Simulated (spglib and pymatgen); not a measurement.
Total pair distribution g(r) of the ideal crystal, all pairs weighted alike, broadened by a Gaussian of σ = 0.08 Å:

(r (Å), g(r)): (1.1, 0.00); (1.2, 0.03); (1.3, 0.73); (1.4, 3.26); (1.5, 3.10); (1.6, 0.62); (1.7, 0.03); (1.8, 0.00); (1.9, 0.00); (2.0, 0.04); (2.1, 0.21); (2.2, 0.28); (2.3, 0.41); (2.4, 1.26); (2.5, 0.98); (2.6, 0.37); (2.7, 1.21); (2.8, 2.36); (2.9, 2.22); (3.0, 1.01); (3.1, 0.51); (3.2, 0.60); (3.3, 0.69); (3.4, 1.30); (3.5, 1.67); (3.6, 0.94); (3.7, 0.54); (3.8, 0.58); (3.9, 0.87); (4.0, 1.13); (4.1, 0.88); (4.2, 0.82); (4.3, 1.01); (4.4, 1.00); (4.5, 1.04); (4.6, 1.17); (4.7, 0.95); (4.8, 0.91); (4.9, 0.78); (5.0, 0.61); (5.1, 0.74); (5.2, 0.72); (5.3, 0.95); (5.4, 1.15); (5.5, 1.02); (5.6, 1.13); (5.7, 1.41); (5.8, 1.29); (5.9, 1.02); (6.0, 0.93)

Q: Pick the candidate that matches the pair distribution.
(A) Pb3SO6, P2₁/m (No. 11), a = 7.1897 Å, b = 5.7931 Å, c = 8.1210 Å, α = γ = 90.00°, β = 102.88°
(B) Pb3SO6, Cmcm (No. 63), a = 10.3901 Å, b = 12.3743 Å, c = 6.0318 Å, α = β = γ = 90.00°
(C) K2SO4, Pnma (No. 62), a = 7.4296 Å, b = 5.7367 Å, c = 10.0158 Å, α = β = γ = 90.00°
(D) KSO3, P321 (No. 150), a = b = 9.7120 Å, c = 6.2759 Å, α = β = 90.00°, γ = 120.00°

A: D, KSO3, P321 (No. 150), a = b = 9.7120 Å, c = 6.2759 Å, α = β = 90.00°, γ = 120.00°

Other candidates: K2SO4, DFT-relaxed, Materials Project mp-4529; Pb3SO6, DFT-relaxed, Materials Project mp-22023; Pb3SO6, DFT-relaxed, Materials Project mp-22577.

The structure is the DFT-relaxed one (GGA, GGA+U or r2SCAN) of Materials Project entry mp-541581. Analysis: spglib and pymatgen, 0.01 Å.
